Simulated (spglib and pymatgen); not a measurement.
## KCr2FeO8: a form to analyse

```
CELL_PARAMETERS angstrom
      4.44609    -2.77882     0.00000
      4.44609     2.77882     0.00000
     -0.53549     0.00000     7.86434
ATOMIC_POSITIONS crystal
  K  0.00000 0.00000 0.50000
  Cr 0.36870 0.36870 0.20630
  Cr 0.63130 0.63130 0.79370
  Fe 0.00000 0.00000 0.00000
  O  0.31295 0.31295 0.39810
  O  0.68705 0.68705 0.60190
  O  0.22245 0.22245 0.06330
  O  0.77755 0.77755 0.93670
  O  0.22370 0.72300 0.18080
  O  0.77630 0.27700 0.81920
  O  0.27700 0.77630 0.81920
  O  0.72300 0.22370 0.18080
```

**Question.** Compute the reciprocal basis b1, b2, b3 (a_i·b_j = 2π δ_ij).

**Answer.** rows in 1/Å:
```
 0.7066  -1.1305   0.0481
 0.7066   1.1305   0.0481
 0.0000   0.0000   0.7989
```

Zone volume 1.276 Å⁻³.

**Question.** Reduce the Γ-centred 9×9×6 Monkhorst–Pack mesh by symmetry and time reversal: how many points are left?

**Answer.** 140 of 486.

The structure is the DFT-relaxed one (GGA, GGA+U or r2SCAN) of Materials Project entry mp-558367. Worked out with spglib and pymatgen to 0.01 Å.
